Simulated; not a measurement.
Unnamed-code run on a (001) slab of As (cut from a parent of space group no. 166; 6 atoms in the cell): self-consistent single point.

Method of the run: PBE (plane waves, PAW; the unnamed code).

```xyz
6
Lattice="3.7788 0.0000 0.0000 -1.8894 3.2725 0.0000 0.0000 0.0000 22.3479" Properties=species:S:1:pos:R:3 pbc="T T T"
As     0.0000     0.0000     8.2794
As     1.8894     1.0908     7.0000
As     1.8894     1.0908    11.8136
As     0.0000     2.1817    10.5342
As     0.0000     2.1817    15.3479
As     0.0000     0.0000    14.0685
```

Reference input (self-consistent single point, DFT, PBE, plane waves, default PAW files): basis.ecutwfc = 420 eV; kpoints.mp_grid.grid = 9 9 1; hamiltonian.xc = pbe; hamiltonian.pseudopotentials = {kind: paw} (the program's default PAW files); scf.occupations.method = fermi_dirac; scf.occupations.width = 0.1 eV. This run's input differs from it in these lines:

Input for the unnamed code:
```diff
@@ -16,3 +16,3 @@
   mp_grid:
-    grid: [9, 9, 1]
+    grid: [19, 19, 1]
 hamiltonian:
```

The program printed (abridged):

```
SCF iter   1: F=—  HF=-29136.693756 eV  |F-HF|=—  |Δ(HF+E_count)|=         —  Δρ=1.30e-3  dr2=9.28e-3  ethr=1.77e-3  ⟨swp⟩=7.2  Hψ=8377  notcnv=0
all-band conjugate gradients solve this SCF's bands
preconditioner: auto → LDOS
SCF iter   2: F=—  HF=-29136.695127 eV  |F-HF|=—  |Δ(HF+E_count)|=   1.37e-3  Δρ=1.03e-3  dr2=1.17e-2  ethr=1.03e-5  ⟨swp⟩=2.2  Hψ=4474  notcnv=0  defer=4
   [... lines left out ...]
SCF iter   4: F=—  HF=-29136.692576 eV  |F-HF|=—  |Δ(HF+E_count)|=   3.59e-4  Δρ=6.59e-5  dr2=1.48e-5  ethr=3.68e-6  ⟨swp⟩=2.0  Hψ=2380  notcnv=0  defer=4
SCF iter   5: F=—  HF=-29136.692590 eV  |F-HF|=—  |Δ(HF+E_count)|=   1.39e-5  Δρ=1.86e-5  dr2=7.83e-7  ethr=1.64e-8  ⟨swp⟩=2.5  Hψ=4089  notcnv=0  defer=4
SCF iter   6: F=—  HF=-29136.692591 eV  |F-HF|=—  |Δ(HF+E_count)|=   1.26e-6  Δρ=3.95e-6  dr2=5.18e-8  ethr=1.11e-10  ⟨swp⟩=8.8  Hψ=9782  notcnv=0
SCF iter   7: F=-29136.692591 eV  HF=-29136.692591 eV  |F-HF|=2.67e-9  |Δ(HF+E_count)|=   2.66e-8  Δρ=1.21e-6  dr2=4.06e-9  ethr=5.75e-11  ⟨swp⟩=4.3  Hψ=7222  notcnv=0
SCF 1 converged in 7 iterations: F = -29136.692591 eV  dr2 = 4.06e-9
Free energy (F): -29136.692591 eV
Internal energy: -29136.664267 eV  (E = F + TS)
E sigma→0 (E₀):  -29136.678429 eV
Entropy (-TS):   -0.028324 eV (-4.721 meV/atom)
Fermi energy:    2.705302 eV
--- Forces (eV/Å), atoms counted from 1 ---
  atom   1  As     0.00000000    -0.00000000     0.29209012
  atom   2  As     0.00000000     0.00000000    -0.37929194
  atom   3  As     0.00000000    -0.00000000     0.13075969
  atom   4  As     0.00000000     0.00000000    -0.13075969
  atom   5  As     0.00000000    -0.00000000     0.37929194
  atom   6  As     0.00000000     0.00000000    -0.29209012
--- Stress (GPa, compression-positive) ---
       -0.215024       0.000000       0.000000
        0.000000      -0.215024      -0.000000
        0.000000      -0.000000       0.952433
  P = ⅓ Tr σ = 0.1741 GPa (1.741 kbar)
  The stress holds the Pulay correction. Without it, at fixed plane waves, as pw.x and ABINIT print it: P = 0.1633 GPa
```

The run converged in 7 iterations. Against the reference run the free energy goes up by 1.0 meV/atom and the largest force goes from 0.362 to 0.379 eV/Å.

The starting cell has typed, rounded lattice constants, without a prior relaxation at this level. The slab is cut from that crystal, and its faces are unrelaxed. Its lattice was rescaled by up to half a per cent. Spin polarisation is off, though cut faces can carry moments; the slab shows no gap.

Cost on one core of a shared machine: roughly 30 s.
